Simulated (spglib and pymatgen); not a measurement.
Ga2NiCl8: a form to analyse

```yaml
crystal:
  lattice:
    - [8.50824, -3.92742, 0.00000]
    - [8.50824, 3.92742, 0.00000]
    - [-7.56629, 0.00000, 8.81335]
  atoms:
    - { symbol: Ga, position: [0.32785, 0.84007, 0.03338] }
    - { symbol: Ga, position: [0.67215, 0.15993, 0.96662] }
    - { symbol: Ga, position: [0.15993, 0.67215, 0.46662] }
    - { symbol: Ga, position: [0.84007, 0.32785, 0.53338] }
    - { symbol: Ni, position: [0.00195, 0.99805, 0.75000] }
    - { symbol: Ni, position: [0.99805, 0.00195, 0.25000] }
    - { symbol: Cl, position: [0.13790, 0.16332, 0.51474] }
    - { symbol: Cl, position: [0.86210, 0.83668, 0.48526] }
    - { symbol: Cl, position: [0.83668, 0.86210, 0.98526] }
    - { symbol: Cl, position: [0.16332, 0.13790, 0.01474] }
    - { symbol: Cl, position: [0.31692, 0.36676, 0.44396] }
    - { symbol: Cl, position: [0.68308, 0.63324, 0.55604] }
    - { symbol: Cl, position: [0.63324, 0.68308, 0.05604] }
    - { symbol: Cl, position: [0.36676, 0.31692, 0.94396] }
    - { symbol: Cl, position: [0.14361, 0.68915, 0.27730] }
    - { symbol: Cl, position: [0.85639, 0.31085, 0.72270] }
    - { symbol: Cl, position: [0.31085, 0.85639, 0.22270] }
    - { symbol: Cl, position: [0.68915, 0.14361, 0.77730] }
    - { symbol: Cl, position: [0.85611, 0.28847, 0.19360] }
    - { symbol: Cl, position: [0.14389, 0.71153, 0.80640] }
    - { symbol: Cl, position: [0.71153, 0.14389, 0.30640] }
    - { symbol: Cl, position: [0.28847, 0.85611, 0.69360] }
```

Q: Give it as an XYZ file.

A: 
```xyz
22
Lattice="8.5082 -3.9274 0.0000 8.5082 3.9274 0.0000 -7.5663 0.0000 8.8134" Properties=species:S:1:pos:R:3 pbc="T T T"
Ga     9.6844     2.0117     0.2942
Ga    -0.2342    -2.0117     8.5192
Ga     3.5490     2.0117     4.1125
Ga     5.9012    -2.0117     4.7009
Ni     2.8335     3.9121     6.6100
Ni     6.6167    -3.9121     2.2033
Cl    -1.3318     0.0998     4.5366
Cl    10.7820    -0.0998     4.2768
Cl     6.9989     0.0998     8.6834
Cl     2.4513    -0.0998     0.1299
Cl     2.4578     0.1957     3.9128
Cl     6.9924    -0.1957     4.9006
Cl    10.7756     0.1957     0.4939
Cl    -1.3254    -0.1957     8.3195
Cl     4.9872     2.1426     2.4439
Cl     4.4630    -2.1426     6.3694
Cl     8.2461     2.1426     1.9627
Cl     1.2040    -2.1426     6.8506
Cl     8.2735    -2.2294     1.7063
Cl     1.1767     2.2294     7.1071
Cl     4.9598    -2.2294     2.7004
Cl     4.4904     2.2294     6.1129
```

The structure is the DFT-relaxed one (GGA, GGA+U or r2SCAN) of Materials Project entry mp-580999. By spglib and pymatgen, symprec 0.01 Å.
